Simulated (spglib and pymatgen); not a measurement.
Simulated powder pattern, Co Kα, λ = 1.79026 Å (kinematic, ideal powder, no thermal factors, no anomalous dispersion; the 14 strongest lines at most, above 1 %, up to 2θ = 90°):

```tsv
2θ (°)	I/Imax (%)
22.64	17
25.54	31
31.77	26
31.83	69
34.33	82
35.85	19
36.74	100
40.10	42
43.28	15
43.32	26
46.24	16
55.28	21
59.88	40
60.99	16
```

Question: To which candidate does the pattern belong?
(A) Cu12Sb4S13, I-43m (No. 217), a = b = c = 10.2985 Å, α = β = γ = 90.00°
(B) Cu3SbS3, P2₁2₁2₁ (No. 19), a = 6.5415 Å, b = 8.0991 Å, c = 10.2686 Å, α = β = γ = 90.00°
(C) CoSbS, Pbca (No. 61), a = 5.8603 Å, b = 5.9360 Å, c = 11.6982 Å, α = β = γ = 90.00°
(D) Rb2Sb4S7, P-1 (No. 2), a = 7.8022 Å, b = 9.6321 Å, c = 11.5363 Å, α = 80.28°, β = 85.44°, γ = 77.11°

Answer: B, Cu3SbS3, P2₁2₁2₁ (No. 19), a = 6.5415 Å, b = 8.0991 Å, c = 10.2686 Å, α = β = γ = 90.00°

Other candidates: Cu12Sb4S13, DFT-relaxed, Materials Project mp-647164; CoSbS, DFT-relaxed, Materials Project mp-1191202; Rb2Sb4S7, DFT-relaxed, Materials Project mp-561051.

Structure: Materials Project mp-17691, relaxed with DFT. By spglib and pymatgen, symprec 0.01 Å.
